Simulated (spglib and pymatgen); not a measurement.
Simulated powder pattern, Cu Kα1, λ = 1.54056 Å (kinematic, ideal powder, no thermal factors, no anomalous dispersion; the 14 strongest lines at most, above 1 %, up to 2θ = 90°):

| 2θ (°) | I/Imax (%) |
|---|---|
| 13.24 | 13 |
| 14.82 | 26 |
| 17.93 | 35 |
| 26.75 | 24 |
| 28.57 | 100 |
| 30.79 | 53 |
| 32.35 | 55 |
| 41.05 | 17 |
| 41.23 | 24 |
| 42.40 | 21 |
| 48.38 | 17 |
| 52.18 | 14 |
| 53.39 | 18 |
| 63.09 | 14 |

### Question
Pick the candidate that matches the pattern.
A) Ba4Ir3O10, Cmce (No. 64), a = 5.8039 Å, b = 13.3641 Å, c = 13.3191 Å, α = β = γ = 90.00°
B) BaScO3, Pm-3m (No. 221), a = b = c = 4.2197 Å, α = β = γ = 90.00°
C) BaPdO3, Pm-3m (No. 221), a = b = c = 4.1283 Å, α = β = γ = 90.00°
D) BaSrO2, R-3m, hexagonal axes (No. 166), a = b = 3.8212 Å, c = 18.7710 Å, α = β = 90.00°, γ = 120.00°

### Answer
A, Ba4Ir3O10, Cmce (No. 64), a = 5.8039 Å, b = 13.3641 Å, c = 13.3191 Å, α = β = γ = 90.00°

Other candidates: BaScO3, DFT-relaxed, Materials Project mp-1183289; BaSrO2, DFT-relaxed, Materials Project mp-1227311; BaPdO3, DFT-relaxed, Materials Project mp-1178510.

Structure: Materials Project mp-17689, relaxed with DFT. Worked out with spglib and pymatgen to 0.01 Å.
